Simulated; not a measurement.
Molecule: AlF₂ (charge -1, singlet). 
Geometry from a B3LYP-D3(BJ)/def2-TZVP optimisation:
```
Al
F 1 1.7400
F 1 1.7400 2 101.04
```
Charge -1, spin multiplicity 1.

### Question
Give the harmonic wavenumbers at B3LYP-D3(BJ)/def2-TZVP (finite differences of forces, unscaled).

### Answer
256, 626, 640 cm⁻¹. Zero-point energy 2.2 kcal/mol.

### Question
From these and the geometry, give the ideal-gas thermochemistry at 298.15 K and 1 atm (rigid rotor, harmonic oscillator).

### Answer
Point group C2v, rotational symmetry number 2. Rotational constants 26.17, 7.374, 5.753 GHz. S(trans) 38.43, S(rot) 21.81, S(vib) 2.48, S(elec, spin only) 0.00, S 62.7 cal/(mol K). H(298) - H(0) 2.85 kcal/mol; G - E(el) -13.7 kcal/mol.
